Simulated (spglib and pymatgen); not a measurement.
Simulated powder pattern, Fe Kα, λ = 1.93735 Å (kinematic, ideal powder, no thermal factors, no anomalous dispersion; the 14 strongest lines at most, above 1 %, up to 2θ = 90°):

```
2θ (°)  I/Imax (%)
------  ----------
19.34           12
28.01          8.8
39.64           16
42.11          100
44.13           38
50.72           11
53.08          8.7
56.73          6.9
57.88           13
58.93          9.8
66.22          6.9
75.56           17
81.42          9.5
86.30           15
```

### Question
Pick the candidate that matches the pattern.
A) La2CdRh2, P4/mbm (No. 127), a = b = 7.7656 Å, c = 3.8747 Å, α = β = γ = 90.00°
B) LaAl3Au, I4mm (No. 107), a = b = 4.3629 Å, c = 10.9219 Å, α = β = γ = 90.00°
C) LaBi2Au, P4/nmm, origin choice 1 (No. 129), a = b = 4.7368 Å, c = 10.1501 Å, α = β = γ = 90.00°
D) La2CdAu2, P4/mbm (No. 127), a = b = 8.1551 Å, c = 4.0034 Å, α = β = γ = 90.00°

### Answer
D, La2CdAu2, P4/mbm (No. 127), a = b = 8.1551 Å, c = 4.0034 Å, α = β = γ = 90.00°

Other candidates: LaBi2Au, DFT-relaxed, Materials Project mp-1078401; La2CdRh2, DFT-relaxed, Materials Project mp-13429; LaAl3Au, DFT-relaxed, Materials Project mp-1069603.

Structure: Materials Project mp-1207248, relaxed with DFT. (spglib and pymatgen; tolerance 0.01 Å.)
